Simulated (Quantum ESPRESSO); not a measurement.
Quadrupole interaction in Rb2NaYF6 (changed cell)

```
NaRb2YF6
1.0
    0.00000     4.46829     4.60369
    4.46829     0.00000     4.60369
    4.46829     4.46829     0.00000
Rb Na Y F
2 1 1 6
Direct
  0.75000   0.75000   0.75000
  0.25000   0.25000   0.25000
  0.50000   0.50000   0.50000
  0.00000   0.00000   0.00000
  0.75703   0.24297   0.24297
  0.24297   0.75703   0.75703
  0.24297   0.75703   0.24297
  0.75703   0.24297   0.75703
  0.23778   0.23778   0.76222
  0.76222   0.76222   0.23778
```
The cell was made here from a computed Materials Project entry: strained by +2 % along the cube axis and by -1 % across it, atoms relaxed (PBE without dispersion, pw.x of a modified build of Quantum ESPRESSO, symmetry kept). The parent is Rb2NaYF6 in Fm-3m; whether this form has been observed was not checked. Stability against distortions was not tested. The run has no spin polarisation.

Computed: field gradients by a PBE PAW density (pw.x of Quantum ESPRESSO, JTH datasets) with the all-electron reconstruction of Petrilli and co-workers, 30 Ha, k-mesh 5×5×5 through Γ.

```csv
site,site symmetry,Vzz (a.u.),η_Q,∣C_Q∣ (MHz)
"Rb (atoms 1, 2)",-4m2,under 0.02,–,under 1.3 (⁸⁵Rb)
Na (atom 3),4/mmm,0.064,0.00,1.56 (²³Na)
Y (atom 4),4/mmm,0.127,0.00,–
"F1 (atoms 5, 6, 7, 8)",m2m,0.076,0.40,–
"F2 (atoms 9, 10)",4mm,0.097,0.00,–
```

Quadrupole moments taken as inputs (sizes, barn, from the tables of PySCF and pymatgen): ⁸⁵Rb 0.276, ²³Na 0.104.

Principal values are ordered |Vxx| ≤ |Vyy| ≤ |Vzz|, η = (Vxx − Vyy)/Vzz, and C_Q = eQVzz/h is given by its size. Cores are frozen. Against all-electron runs on small test molecules, this scheme's |Vzz| missed by −6 to +4 % (−29 % in KF) on F. Na, Y had no test against all-electron runs. Static lattice: thermal averaging is not included.
